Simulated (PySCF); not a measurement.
Gas-phase reaction: 2 Al(CH₃)₂F + 2 CF₄ = 2 Al(CH₃)F₂ + C + 3 CH₂F₂

Computed with PySCF and rigid-rotor harmonic-oscillator thermochemistry at 1 bar. † marks an energy on the PBE0/def2-TZVP geometry and frequencies; other levels use their own. MP2 and CCSD(T) freeze the core. 6-31G* has spherical d functions here. Open shells (unrestricted): C (multiplicity 3, electronic degeneracy 9); the rest are closed-shell singlets. Spin-orbit splitting is ignored; it lowers the true energy and changes the entropy of C. B3LYP is the form with VWN-RPA correlation. Methyl groups turn as free rotors in Al(CH₃)₂F, Al(CH₃)F₂. Al(CH₃)₂F, Al(CH₃)F₂: computed as isolated molecules; such fragments, hydroxides, amides, oligomers or adducts are transient or little studied in the gas. MP2 isn't extrapolated to the basis-set limit; its ΔH°(298 K) is 537.9 kJ in def2-SVP and 469.9 kJ in def2-TZVPP. CCSD(T) isn't extrapolated to the basis-set limit; its ΔH°(298 K) is 510.8 kJ in def2-SVP and 448.2 kJ in def2-TZVPP. The harmonic model lacks anharmonicity and excited electronic states, which grow with temperature; levels with a mode under 35 cm⁻¹ are left out.

ΔH° and ΔS° at 298 K: B3LYP/6-31G* 533 kJ, 328 J/K; BLYP/def2-TZVP† 421 kJ, 328 J/K; CCSD(T)/def2-SVP† 511 kJ, 328 J/K; HF/6-31G* 332 kJ, 332 J/K; MP2/def2-SVP† 538 kJ, 328 J/K; MP2/def2-TZVPP† 470 kJ, 328 J/K.

With the heat capacities included, give log10 K (1 bar) at 800, 1000, 1200, 1400, 2500 K from B3LYP/6-31G*, BLYP/def2-TZVP†, CCSD(T)/def2-SVP†, HF/6-31G*, MP2/def2-SVP†, MP2/def2-TZVPP†.


```tsv
T (K)	B3LYP/6-31G*	BLYP/def2-TZVP†	CCSD(T)/def2-SVP†	HF/6-31G*	MP2/def2-SVP†	MP2/def2-TZVPP†
800	-17.9	-10.6	-16.5	-4.5	-18.3	-13.8
1000	-11.1	-5.3	-10.0	-0.3	-11.4	-7.8
1200	-6.6	-1.7	-5.6	2.4	-6.8	-3.9
1400	-3.3	0.8	-2.6	4.4	-3.6	-1.0
2500	5.0	7.3	5.4	9.4	4.8	6.3
```
